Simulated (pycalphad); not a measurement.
Computed with pycalphad from the COST 507 light-alloy database (1999), at 1 atm. The database dates from 1999; later assessments differ in places, in temperatures and in the compounds included. Amounts are mole fractions of atoms. Kinetics are ignored, which matters at the lower temperatures.

**Question.** Give the equilibrium state of Al-2.771Mg-0.5344Li (wt.%) at 460 K.

**Answer.** FCC_A1, fraction 0.995, with 2.8 Mg, 0.48 Li wt.%; ALLI, fraction 0.005, with 0.02 Mg, 18.7 Li wt.%.

**Question.** Give the equilibrium state of Al-2.771Mg-0.5344Li (wt.%) at 420 K.

**Answer.** 
```
T = 420.00 K, P = 101325 Pa, N = 1 mol of atoms
G = -13498 J/mol, H = 2627 J/mol, S = 38.39 J/(mol K)  (SER reference)
chemical potentials (J/mol): Al -12560, Mg -20040, Li -47455
phase             fraction      x(Al)      x(Mg)      x(Li)
FCC_A1              0.9612     0.9647     0.0231     0.0123
ALMG_BETA           0.0207     0.6114     0.3886       none
ALLI                0.0181     0.5261   7.46e-05     0.4738
```

Database names, with the compositions (at.%) that they take in these runs: ALLI: Al 52 Li 47; ALMG_BETA: Al 61 Mg 39. FCC_A1 is fcc. An entry "none" or "no" means that the model of the phase leaves that element out.
